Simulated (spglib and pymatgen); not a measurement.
Space group P2/m (No. 10); a = 5.080 Å, b = 3.145 Å, c = 5.893 Å, α = γ = 90.00°, β = 90.17°

| atom | site | symmetry | x | y | z |
|---|---|---|---|---|---|
| Fe | 1h | 2/m | 0.5000 | 0.5000 | 0.5000 |
| Ni | 1a | 2/m | 0.0000 | 0.0000 | 0.0000 |
| As | 2n | m | 0.3160 | 0.5000 | 0.1372 |
| As | 2m | m | 0.1891 | 0.0000 | 0.6307 |

Question: Decompose the zone-centre vibrations into irreducible representations and say which are IR or Raman active.

Answer: Point group 2/m, 6 atoms in the primitive cell, 18 modes. Γ = 4Ag + 2Bg + 4Au + 8Bu. Acoustic: Au + 2Bu. IR active: 3Au + 6Bu. Raman active: 4Ag + 2Bg. Silent: none. (Labels as in phonopy's character tables, standard setting.)

Structure: Materials Project mp-1224951, relaxed with DFT. (spglib and pymatgen; tolerance 0.01 Å.)
